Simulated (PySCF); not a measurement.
Gas-phase reaction: SiCl₂F₂ + SiCl₄ ⇌ 2 SiCl₃ + F₂

Energies from PySCF, thermal terms from the rigid-rotor harmonic-oscillator model, ideal gas at 1 bar. † marks an energy on the PBE0/def2-TZVP geometry and frequencies; other levels use their own. Open shells (unrestricted): SiCl₃ (multiplicity 2); the rest are closed-shell singlets.

PBE0/def2-SVP† gives ΔH°(298 K) = 1060 kJ.

What do PBE/def2-SVP, HF/def2-TZVP†, PBE0/def2-TZVP give?

PBE/def2-SVP: 1014 kJ; HF/def2-TZVP†: 1123 kJ; PBE0/def2-TZVP: 1091 kJ. For scale, ΔH°(298 K) is 1060 kJ at this level, 1145 kJ at ωB97M-V/def2-TZVP†, and runs from 946 to 1180 kJ over the 20 levels computed.
